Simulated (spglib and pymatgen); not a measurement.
# Na$_{2}$H$_{4}$Pt: one structure

```
CELL_PARAMETERS angstrom
     -2.59727     2.59727     3.30875
      2.59727    -2.59727     3.30875
      2.59727     2.59727    -3.30875
ATOMIC_POSITIONS crystal
  Na 0.75000 0.25000 0.50000
  Na 0.25000 0.75000 0.50000
  H  0.22395 0.22395 0.44790
  H  0.77605 0.77605 0.55210
  H  0.22395 0.77605 0.00000
  H  0.77605 0.22395 0.00000
  Pt 0.00000 0.00000 0.00000
```

Task: Compute the reciprocal basis b1, b2, b3 (a_i·b_j = 2π δ_ij).

Result: rows in 1/Å:
```
0.0000  1.2096  0.9495
1.2096  0.0000  0.9495
1.2096  1.2096  0.0000
```

Zone volume 2.778 Å⁻³.

Task: How many irreducible k-points remain of a Γ-centred 6×6×6 mesh, with time reversal?

Result: 30 of 216.

Task: Which high-symmetry points and path would a band plot use?

Result: Several could match; the one computed here: the path of Hinuma et al. (seekpath, lattice type tI2): Γ–X, X–P, P–N, N–Γ, Γ–M, M–S, S_0–Γ, X–R, G–M.

```csv
point,k1,k2,k3
Γ,0.0000,0.0000,0.0000
X,0.0000,0.0000,0.5000
P,0.2500,0.2500,0.2500
N,0.0000,0.5000,0.0000
M,0.5000,0.5000,-0.5000
S,0.4040,0.5960,-0.4040
S_0,-0.4040,0.4040,0.4040
R,-0.3081,0.3081,0.5000
G,0.5000,0.5000,-0.3081
```

Coordinates from mp-697096 of the Materials Project (computed, not measured). (spglib and pymatgen; tolerance 0.01 Å.)
